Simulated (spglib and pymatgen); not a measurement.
```cif
data_C2Nb4S2
_chemical_formula_sum 'Nb4 C2 S2'
_space_group_name_H-M_alt 'P63/mmc'
_space_group_IT_number 194
_space_group_name_Hall '-P 6c 2c'
_cell_length_a 3.34360
_cell_length_b 3.34360
_cell_length_c 11.58094
_cell_angle_alpha 90.000
_cell_angle_beta 90.000
_cell_angle_gamma 120.000
loop_
_atom_site_label
_atom_site_type_symbol
_atom_site_symmetry_multiplicity
_atom_site_Wyckoff_symbol
_atom_site_fract_x
_atom_site_fract_y
_atom_site_fract_z
_atom_site_occupancy
Nb1 Nb 4 f 0.33333 0.66667 0.09466 1
C1 C 2 a 0.00000 0.00000 0.00000 1
S1 S 2 d 0.66667 0.33333 0.25000 1
```

Question: Compute the powder pattern for Cu Kα radiation (λ = 1.54184 Å).

Answer: Simulated powder pattern, Cu Kα, λ = 1.54184 Å (kinematic, ideal powder, no thermal factors, no anomalous dispersion; the 30 strongest lines at most, above 1 %, up to 2θ = 90°):

| 2θ (°) | I/Imax (%) | hkl |
|---|---|---|
| 15.30 | 11 | (0002) |
| 30.88 | 34 | (1 0 -1 0)+(0004) |
| 31.86 | 20 | (1 0 -1 1) |
| 38.88 | 100 | (1 0 -1 3) |
| 44.24 | 7.5 | (1 0 -1 4) |
| 47.08 | 10 | (0006) |
| 54.92 | 26 | (1 1 -2 0) |
| 57.37 | 13 | (1 0 -1 6)+(1 1 -2 2) |
| 64.35 | 9.1 | (1 1 -2 4)+(2 0 -2 0) |
| 64.91 | 2.6 | (2 0 -2 1) |
| 64.91 | 7.7 | (1 0 -1 7) |
| 69.32 | 17 | (2 0 -2 3) |
| 73.07 | 1.6 | (2 0 -2 4) |
| 75.19 | 15 | (1 1 -2 6) |
| 81.93 | 7.9 | (1 0 -1 9) |
| 83.46 | 3.6 | (2 0 -2 6) |
| 83.47 | 1.2 | (0 0 0 10) |
| 89.56 | 2.8 | (2 1 -3 0) |

Structure: Materials Project mp-9988, relaxed with DFT. By spglib and pymatgen, symprec 0.01 Å.
